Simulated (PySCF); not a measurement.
Ligands exchanged one at a time, Si F-Cl. Isolated molecules, 0 K electronic values unless said otherwise. Strings in code marks are SMILES.

The dipole moment from two functionals at the same geometries (PBE0-D3(BJ)/def2-TZVP), both in PySCF: PBE-D3(BJ)/def2-TZVP and ωB97X-D3(BJ)/def2-TZVP. 

| species | ωB97X-D3(BJ)/def2-TZVP (D) |
|---|---|
| 0 of 4 F replaced by Cl (`[Si](F)(F)(F)F`) | 0.00 |
| 1 of 4 F replaced by Cl (`F[Si](F)(F)Cl`) | 0.61 |
| 2 of 4 F replaced by Cl (`F[Si](F)(Cl)Cl`) | 0.64 |
| 3 of 4 F replaced by Cl | 0.52 |
| 4 of 4 F replaced by Cl (`Cl[Si](Cl)(Cl)Cl`) | 0.00 |

Question: What does PBE-D3(BJ)/def2-TZVP give for each?

Answer: 
- 0 of 4 F replaced by Cl (`[Si](F)(F)(F)F`): 0.00
- 1 of 4 F replaced by Cl (`F[Si](F)(F)Cl`): 0.60
- 2 of 4 F replaced by Cl (`F[Si](F)(Cl)Cl`): 0.64
- 3 of 4 F replaced by Cl: 0.51
- 4 of 4 F replaced by Cl (`Cl[Si](Cl)(Cl)Cl`): 0.00
Over these rows, drawn at random from the members with no instability flagged (it was tested for open shells, ions and some series alone), PBE minus ωB97X-D3(BJ): mean 0.00 D, from -0.01 D to 0.00 D.
